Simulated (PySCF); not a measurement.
Computed Raman spectrum (relative Raman activity) of a molecule C₃H₄N₂. Coordinates come from a PBE0-D3(BJ)/def2-SVP optimisation. Other conformers were not sampled. All values below come from PBE0-D3(BJ)/def2-SVP (PySCF 2.14.0). No scaling factor is applied to the harmonic values.

ν (cm⁻¹): 1085 (w), 1153 (w), 1220 (w), 1285 (w), 1416 (m), 1476 (w), 1541 (w), 3263 (m), 3266 (vs), 3301 (vs), 3693 (vs) (against the strongest line: vs over 80 %, s over 45 %, m over 15 %, w over 4 %, vw less)

Problem. Which molecule gave these data?
(A) C/N=C\C#N
(B) C1=NCN=C1
(C) c1cn[nH]c1
(D) c1c[nH]cn1

Solution. D, c1c[nH]cn1
